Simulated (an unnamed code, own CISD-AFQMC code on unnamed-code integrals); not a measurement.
CH, SMILES `[CH+]` (lower singlet) (charge 1, multiplicity 1). This singlet lies 1.21 eV below the relaxed triplet at the level composite: frozen-core CCSD(T) with HF/cc-pV5Z and the correlation energy extrapolated as X^-3 from cc-pVQZ and cc-pV5Z, plus full CI minus CCSD(T) in cc-pVDZ // B3LYP-D3(BJ)/def2-TZVP (unnamed code).

Cartesian coordinates (Å):
SMILES: [CH+]
```xyz
2

C      0.5688     0.0000     0.0000
H     -0.5688     0.0000     0.0000
```
Charge +1, spin multiplicity 1.

Frozen-core energies in cc-pVDZ from the unnamed code at a geometry from B3LYP-D3(BJ)/def2-TZVP; the HF reference has <S^2> = 0.00 (restricted, and unstable towards unrestricted orbitals) and the T1 diagnostic is 0.011.

```
level  energy (Ha)
-----  -----------
HF       -37.90067
MP2      -37.96919
CCSD     -38.00041
```

Task: Estimate the energies of CCSD(T), CCSDT, CCSDT(Q), phaseless AFQMC, CISD trial (own CISD-AFQMC code on the unnamed code integrals; ±0.16 mHa) and full CI, and give each level's error against full CI.

Result: 
| level | energy (Ha) | error against full CI (mHa) |
|---|---|---|
| MP2 | -37.96919 | 33.14 |
| CCSD | -38.00041 | 1.92 |
| CCSD(T) | -38.00182 | 0.50 |
| CCSDT | -38.00221 | 0.12 |
| CCSDT(Q) | -38.00230 | 0.03 |
| phaseless AFQMC, CISD trial (own CISD-AFQMC code on the unnamed code integrals; ±0.16 mHa) | -38.00246 | -0.13 |
| full CI | -38.00233 | 0.00 |
